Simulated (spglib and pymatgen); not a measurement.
This cell was written in a non-standard basis with a shifted origin.

```cif
data_B2Fe2Tb
_chemical_formula_sum 'B2 Fe2 Tb1'
_space_group_name_H-M_alt 'P 1'
_space_group_IT_number 1
_cell_length_a 5.57619
_cell_length_b 10.60168
_cell_length_c 10.60168
_cell_angle_alpha 26.695
_cell_angle_beta 161.919
_cell_angle_gamma 138.415
loop_
_space_group_symop_operation_xyz
  'x, y, z'
loop_
_atom_site_label
_atom_site_type_symbol
_atom_site_fract_x
_atom_site_fract_y
_atom_site_fract_z
_atom_site_occupancy
B1 B 0.76309 0.31144 0.80065 1
B2 B 0.30681 0.03958 0.07251 1
Fe1 Fe 0.53495 0.42551 0.18658 1
Fe2 Fe 0.53495 0.92551 0.68658 1
Tb1 Tb 0.03495 0.67551 0.43658 1
```

Q: Find the space group, the conventional cell and the occupied Wyckoff positions.

A: Tetragonal, point group 4/mmm, Pearson symbol tI10; the primitive cell holds 5 atoms. Sites, in one of the equivalent choices of origin:

Space group I4/mmm (No. 139); a = b = 3.461 Å, c = 10.021 Å, α = β = γ = 90.00°

| atom | site | symmetry | x | y | z |
|---|---|---|---|---|---|
| Tb | 2a | 4/mmm | 0.0000 | 0.0000 | 0.0000 |
| Fe | 4d | -4m2 | 0.0000 | 0.5000 | 0.2500 |
| B | 4e | 4mm | 0.0000 | 0.0000 | 0.3641 |

Structure: Materials Project mp-12075, relaxed with DFT. (spglib and pymatgen; tolerance 0.01 Å.)
